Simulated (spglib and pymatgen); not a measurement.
Simulated powder pattern, Cu Kα1, λ = 1.54056 Å (kinematic, ideal powder, no thermal factors, no anomalous dispersion; the 14 strongest lines at most, above 1 %, up to 2θ = 90°):

| 2θ (°) | I/Imax (%) |
|---|---|
| 10.36 | 68 |
| 18.36 | 20 |
| 25.06 | 35 |
| 25.48 | 47 |
| 26.61 | 100 |
| 29.76 | 42 |
| 30.50 | 36 |
| 30.96 | 26 |
| 33.13 | 18 |
| 35.06 | 19 |
| 36.60 | 51 |
| 40.74 | 34 |
| 46.65 | 37 |
| 48.57 | 31 |

**Question.** To which candidate does the pattern belong?
A) CsDyZnSe3, Cmcm (No. 63), a = 4.2152 Å, b = 16.0896 Å, c = 10.9934 Å, α = β = γ = 90.00°
B) CsDyZnTe3, Cmcm (No. 63), a = 4.4257 Å, b = 17.0561 Å, c = 11.7131 Å, α = β = γ = 90.00°
C) CsTmZnTe3, Cmcm (No. 63), a = 4.3873 Å, b = 17.1230 Å, c = 11.6097 Å, α = β = γ = 90.00°

**Answer.** B, CsDyZnTe3, Cmcm (No. 63), a = 4.4257 Å, b = 17.0561 Å, c = 11.7131 Å, α = β = γ = 90.00°

Other candidates: CsTmZnTe3, DFT-relaxed, Materials Project mp-1103187; CsDyZnSe3, DFT-relaxed, Materials Project mp-1102146.

Structure: Materials Project mp-510462, relaxed with DFT. Worked out with spglib and pymatgen to 0.01 Å.
